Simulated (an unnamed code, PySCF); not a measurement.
AlF, SMILES [F][Al] (connectivity only; charge and spin as stated), neutral, multiplicity 1.

Coordinates come from a PBE0-D3(BJ)/def2-TZVPD optimisation.

Two levels are set side by side: PBE/def2-TZVPD (unnamed code) and EOM-CCSD/aug-cc-pVDZ (PySCF). PBE by ΔSCF, the other level by its IP root; same geometry, the bases differ. Differences are taken from unrounded values.

| quantity | EOM-CCSD | PBE | PBE minus EOM-CCSD |
|---|---|---|---|
| vertical ionisation energy (eV) | 9.65 | 9.62 | -0.03 |

Here PBE gives about what the other level gives.
